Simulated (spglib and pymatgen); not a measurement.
An unreduced description of a crystal follows.

```xyz
38
Lattice="0.0000 0.0000 4.2839 0.0000 13.0595 -4.2839 -13.0595 13.0595 0.0000" Properties=species:S:1:pos:R:3 pbc="T T T"
Er    -7.0537     9.8542     2.7562
Er    -3.2860     9.0400    -1.5277
Er   -11.2925    20.6228     0.6143
Er   -12.7693    15.5698     2.7562
Er    -0.5239    11.8021    -1.5277
Er    -6.2396    19.1460    -1.5277
Er    -9.8158    12.6163     2.7562
Er    -2.4719     5.2724     2.7562
Er    -4.7628    14.0930     0.6143
Er    -9.0017    16.3839    -1.5277
Ge    -6.8359    14.1346    -1.5277
Ge    -9.1858    10.1745     0.6143
Ge    -2.1516     3.1403     0.6143
Ge   -11.3341    22.6958    -1.5277
Ge    -0.8443     9.6700     0.6143
Ge    -0.3061     7.5217    -1.5277
Ge    -5.6310     8.4315     0.6143
Ge    -8.6813    18.5160     0.6143
Ge    -3.8946     6.6951     0.6143
Ge    -0.3398     4.9520     0.6143
Ge   -11.2510    18.5497    -1.5277
Ge    -4.8043    12.0200    -1.5277
Ge   -12.1607    13.2248     0.6143
Ge    -4.7213    16.1661    -1.5277
Ge    -9.2195    20.6643    -1.5277
Ge    -2.6897    14.0515    -1.5277
Ge    -2.6560    11.4818     0.6143
Ge    -7.3740    11.9863     0.6143
Ge   -10.4244    14.9612     0.6143
Ge    -6.8696    16.7043     0.6143
Rh    -7.9778    14.3760     0.6143
Rh    -1.5478    13.8100    -3.6697
Rh    -8.0776    20.9058    -3.6697
Rh    -4.4798    17.3080    -3.6697
Rh   -11.0096    17.4078     0.6143
Rh    -5.0458    10.8780     0.6143
Rh   -11.5755    23.8378    -3.6697
Rh    -1.4480     7.2803     0.6143
```

Q: What is the symmetry of this crystal? Give space group, standard cell and sites.

A: Tetragonal, point group 4/mmm, Pearson symbol tP38; the primitive cell holds 38 atoms. Sites, in one of the equivalent choices of origin:

Space group P4/mbm (No. 127); a = b = 13.059 Å, c = 4.284 Å, α = β = γ = 90.00°

```csv
atom,site,symmetry,x,y,z
Er,2a,4/m..,0.0000,0.0000,0.0000
Er,4h,m.2m,0.1754,0.3246,0.5000
Er,4h,m.2m,0.3869,0.1131,0.5000
Ge,4g,m.2m,0.0665,0.4335,0.0000
Ge,8i,m..,0.1999,0.1613,0.0000
Ge,8j,m..,0.0032,0.1587,0.5000
Rh,8i,m..,0.0217,0.2462,0.0000
```

Structure: Materials Project mp-1200777, relaxed with DFT. Worked out with spglib and pymatgen to 0.01 Å.
